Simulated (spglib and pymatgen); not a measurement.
```cif
data_Br12K4Te2
_chemical_formula_sum 'K4 Te2 Br12'
_space_group_name_H-M_alt 'P4/mnc'
_space_group_IT_number 128
_space_group_name_Hall '-P 4 2n'
_cell_length_a 7.45601
_cell_length_b 7.45601
_cell_length_c 11.14077
_cell_angle_alpha 90.000
_cell_angle_beta 90.000
_cell_angle_gamma 90.000
loop_
_atom_site_label
_atom_site_type_symbol
_atom_site_symmetry_multiplicity
_atom_site_Wyckoff_symbol
_atom_site_fract_x
_atom_site_fract_y
_atom_site_fract_z
_atom_site_occupancy
K1 K 4 d 0.00000 0.50000 0.25000 1
Te1 Te 2 a 0.00000 0.00000 0.00000 1
Br1 Br 8 h 0.19587 0.30711 0.00000 1
Br2 Br 4 e 0.00000 0.00000 0.24458 1
```

### Question
Compute the powder pattern for neutron radiation (λ = 1.5401 Å).

### Answer
Simulated powder pattern, neutron, λ = 1.5401 Å (kinematic, ideal powder, no thermal factors, coherent scattering alone; the 30 strongest lines at most, above 1 %, up to 2θ = 90°):

```csv
2θ (°),I/Imax (%),hkl
26.70,24,(210)
28.78,100,(202)
31.23,36,(212)
32.10,46,(004)
33.97,52,(220)
38.12,19,(310)
42.23,21,(214)
47.43,57,(224)
48.80,15,(400)
50.41,18,(410)
50.67,22,(314)
53.19,33,(412)
55.02,13,(420)
55.20,31,(206)
57.65,16,(422)
59.62,21,(404)
61.02,26,(414)
65.14,20,(424)
67.14,13,(008)
72.94,21,(416)
74.06,20,(530)
76.32,16,(532)
77.42,27,(228)
80.07,14,(612)
83.00,35,(534)
83.77,18,(622)
85.46,22,(604)
86.69,13,(614)
87.30,13,(408)
88.52,17,(418)
```

The structure is the DFT-relaxed one (GGA, GGA+U or r2SCAN) of Materials Project entry mp-23411. Worked out with spglib and pymatgen to 0.01 Å.
